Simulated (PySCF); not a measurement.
Gas-phase reaction: 3 C₄H₈ (isobutene) = 2 C₄H₆ (butadiene) + 2 C₂H₆

Energies from PySCF, thermal terms from the rigid-rotor harmonic-oscillator model, ideal gas at 1 bar. The comparison is the NASA 1993 polynomial table, which mixes measured and estimated data. † marks an energy on the PBE0/def2-TZVP geometry and frequencies; other levels use their own. All species are closed-shell singlets.

Levels: a) HF/def2-TZVP†; b) PBE0/def2-SVP†; c) PBE/def2-SVP; d) LDA/def2-TZVP†.

Q: Order the levels by the distance of their ΔH°(298 K) from the table for this reaction, closest first.

A: c (+1 kJ), b (+16 kJ), a (-31 kJ), d (+48 kJ)

The table gives 104 kJ. The order holds for this reaction alone, and for the 1993 entries, some of which have been revised since.
